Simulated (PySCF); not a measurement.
Gas-phase reaction: SnCl3 + H2 = SnH2Cl2 + Cl

Method: PySCF energies (xtb for GFN2) plus ideal-gas RRHO corrections (1 bar). † marks an energy on the PBE0/def2-TZVP geometry and frequencies; other levels use their own. MP2 and CCSD(T) freeze the core. Open shells (unrestricted): SnCl3 (multiplicity 2), Cl (multiplicity 2); the rest are closed-shell singlets. GFN2 has no spin-polarisation term. Spin-orbit splitting is ignored; it lowers the true energy and changes the entropy of Cl. Sn: scalar-relativistic def2 core potential, no spin-orbit coupling. SnCl3, SnH2Cl2: computed as isolated molecules; such fragments, hydroxides, amides, oligomers or adducts are transient or little studied in the gas. MP2 isn't extrapolated to the basis-set limit. CCSD(T) isn't extrapolated to the basis-set limit.

```csv
level,"ΔH°(298 K), kJ"
BLYP/def2-TZVP†,232
CCSD(T)/def2-SVP†,170
GFN2-xTB,290
HF/def2-TZVP†,140
M06-2X/def2-TZVP†,236
MP2/def2-TZVPP†,209
PBE/def2-SVP,___
PBE0/def2-QZVP†,___
r2SCAN/def2-TZVP†,229
LDA/def2-TZVP†,___
ωB97X-V/def2-TZVP†,___
```

### Question
Some entries are withheld; supply them.

### Answer

- PBE/def2-SVP, ΔH°(298 K), kJ: 231
- PBE0/def2-QZVP†, ΔH°(298 K), kJ: 212
- LDA/def2-TZVP†, ΔH°(298 K), kJ: 246
- ωB97X-V/def2-TZVP†, ΔH°(298 K), kJ: 197
